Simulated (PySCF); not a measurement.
Gas-phase reaction: HgF2 + 2 Cl ⇌ HgCl2 + F2

Energies from PySCF, thermal terms from the rigid-rotor harmonic-oscillator model, ideal gas at 1 bar. † marks an energy on the PBE0/def2-TZVP geometry and frequencies. MP2 freezes the core. Open shells (unrestricted): Cl (multiplicity 2, electronic degeneracy 6); the rest are closed-shell singlets. Spin-orbit splitting is ignored; it lowers the true energy and changes the entropy of Cl. Hg: scalar-relativistic def2 core potential, no spin-orbit coupling. MP2 isn't extrapolated to the basis-set limit; its ΔH°(298 K) is -50.5 kJ in def2-SVP and -83.9 kJ in def2-TZVPP. The harmonic model lacks anharmonicity and excited electronic states, which grow with temperature; levels with a mode under 35 cm⁻¹ are left out. Soft modes under 120 cm⁻¹ make the harmonic entropy rough for HgCl2.

ΔH° and ΔS° at 298 K: BLYP/def2-TZVP† -65 kJ, -111 J/K; M06-2X/def2-TZVP† -79 kJ, -111 J/K; MP2/def2-SVP† -51 kJ, -111 J/K; PBE/def2-TZVP† -110 kJ, -111 J/K; PBE0/def2-QZVP† -83 kJ, -111 J/K; r2SCAN/def2-TZVP† -85 kJ, -111 J/K.

Task: With the heat capacities included, give log10 K (1 bar) at 800, 1000, 1400, 1800, 2500 K from BLYP/def2-TZVP†, M06-2X/def2-TZVP†, MP2/def2-SVP†, PBE/def2-TZVP†, PBE0/def2-QZVP†, r2SCAN/def2-TZVP†.

Result: 
```
T (K)  BLYP/def2-TZVP†  M06-2X/def2-TZVP†  MP2/def2-SVP†  PBE/def2-TZVP†  PBE0/def2-QZVP†  r2SCAN/def2-TZVP†
-----  ---------------  -----------------  -------------  --------------  ---------------  -----------------
800               -1.6               -0.8           -2.6             1.3             -0.5               -0.3
1000              -2.5               -1.8           -3.3            -0.2             -1.6               -1.5
1400              -3.6               -3.1           -4.1            -1.9             -2.9               -2.8
1800              -4.2               -3.8           -4.6            -2.9             -3.7               -3.6
2500              -4.8               -4.5           -5.1            -3.9             -4.4               -4.4
```
